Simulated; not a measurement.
Job for the program: R-BLYP/def2-TZVPPD on CH3F (SMILES CF) with ghost functions. Files ending in .json are basis or fitting sets from the Basis Set Exchange.

Input for the program:
```yaml
crystal:
  periodic: [false, false, false]
  atoms:
    - {symbol: C, position_ang: [-0.24474923, -0.28545308, -0.35939067]}
    - {symbol: F, position_ang: [-0.11525973, 0.89326027, 0.37138403]}
    - {symbol: H, position_ang: [-0.22007768, -1.12655373, 0.33352927]}
    - {symbol: H, position_ang: [-1.19494692, -0.26108598, -0.89349349]}
    - {symbol: H, position_ang: [0.58392155, -0.35037257, -1.06503115]}
basis:
  gaussian:
    orbitals: def2-TZVPPD.json
    ghost_atoms:
      - {symbol: As, position_ang: [0.16457041, -0.11181748, 3.42921673]}
      - {symbol: H, position_ang: [0.33760432, -0.11952804, 4.94621089]}
      - {symbol: H, position_ang: [-0.86673407, 1.00634907, 3.48740334]}
      - {symbol: H, position_ang: [1.31420096, 0.86761826, 3.23834016]}
hamiltonian:
  xc: {name: BLYP}
scf: {lower_state_search: off}
```

Output:

```
Functional definition: BLYP
[...]
these checks for a lower state are left out or cut short: stability, starts, cluster_reference, orbital_swaps, neighbouring_geometries, increment
integrals: 0.13 GiB planned
1103 factors; their error is unknown
mean field: 0.97 GiB planned
mean field evaluation 1: about -3799.2052 eV, gradient 4.4e1 eV
mean field evaluation 2: about -3795.1899 eV, gradient 6.0e1 eV
mean field evaluation 4: about -3803.4263 eV, gradient 5.3e0 eV
mean field evaluation 8: about -3803.4472 eV, gradient 5.0e-2 eV
mean field evaluation 16: about -3803.4472 eV, gradient 6.4e-6 eV
mean field -3803.44721819 eV, -139.7741071994 hartree, gradient 6.4e-6 eV, S^2 0.000000; 0 other end points of the search recorded, 0 dependent functions left out
reference -3803.44751251 eV, -139.7741180154 hartree; 9, 9 occupied and 224, 224 virtual orbitals, 1103 factors
Total energy: -3803.44751251 eV, -139.7741180154 hartree
Checks for a lower state left out: stability, starts, cluster_reference, orbital_swaps, neighbouring_geometries, increment
```

The run converged.

Cost: around 1.6 core-seconds (rough).
